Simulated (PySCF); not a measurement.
Gas-phase reaction: AlCl3 + AlCl + 2 H = 2 AlHCl2

Energies from PySCF, thermal terms from the rigid-rotor harmonic-oscillator model, ideal gas at 1 bar. † marks an energy on the PBE0/def2-TZVP geometry and frequencies; other levels use their own. CCSD(T) freezes the core. 6-31G* has spherical d functions here. Open shells (unrestricted): H (multiplicity 2); the rest are closed-shell singlets. B3LYP is the form with VWN-RPA correlation. AlHCl2: computed as isolated molecules; such fragments, hydroxides, amides, oligomers or adducts are transient or little studied in the gas. CCSD(T) isn't extrapolated to the basis-set limit; its ΔH°(298 K) is -491.8 kJ in def2-SVP and -507.8 kJ in def2-TZVPP. The harmonic model lacks anharmonicity and excited electronic states, which grow with temperature; levels with a mode under 35 cm⁻¹ are left out.

```
level                ΔE electronic, kJ  ΔH°(298 K), kJ  ΔS°(298 K), J/K  ΔG°(1600 K), kJ
-------------------  -----------------  --------------  ---------------  ---------------
B3LYP/def2-TZVP†                  -536            -511             -194             -180
BLYP/def2-TZVP†                   -521            -496             -194             -165
CCSD(T)/def2-TZVPP†               -533            -508             -194             -177
HF/6-31G*                         -437            -409             -195              -74
M06-2X/def2-TZVP†                 -521            -495             -194             -164
r2SCAN/def2-TZVP†                 -545            -520             -194             -189
LDA/def2-TZVP†                    -566            -541             -194             -210
```
ΔH° is lowest at LDA/def2-TZVP† and highest at HF/6-31G*. No reference value is set beside these.
